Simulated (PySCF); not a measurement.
Gas-phase reaction: 2 GeF₃ + 2 ClF → 2 GeF₄ + Cl₂

Computed with PySCF and rigid-rotor harmonic-oscillator thermochemistry at 1 bar. † marks an energy on the PBE0/def2-TZVP geometry and frequencies; other levels use their own. MP2 and CCSD(T) freeze the core. 6-31G* has spherical d functions here. Open shells (unrestricted): GeF₃ (multiplicity 2); the rest are closed-shell singlets. B3LYP is the form with VWN-RPA correlation. Ge: all electrons, no relativistic terms. GeF₃: computed as isolated molecules; such fragments, hydroxides, amides, oligomers or adducts are transient or little studied in the gas. MP2 isn't extrapolated to the basis-set limit. CCSD(T) isn't extrapolated to the basis-set limit.

```csv
level,"ΔH°(298 K), kJ"
B3LYP/6-31G*,-735
B3LYP/def2-TZVP†,?
CCSD(T)/def2-SVP†,-818
HF/def2-TZVP†,-787
MP2/def2-SVP†,?
MP2/def2-TZVPP†,-850
PBE0/def2-QZVP†,-765
PBE0/def2-TZVP,-765
r2SCAN/def2-TZVP†,?
ωB97M-V/def2-TZVP†,-775
ωB97X-V/def2-TZVP†,?
```

Question: Complete the blanks.

Answer: 
- B3LYP/def2-TZVP†, ΔH°(298 K), kJ: -738
- MP2/def2-SVP†, ΔH°(298 K), kJ: -846
- r2SCAN/def2-TZVP†, ΔH°(298 K), kJ: -772
- ωB97X-V/def2-TZVP†, ΔH°(298 K), kJ: -792
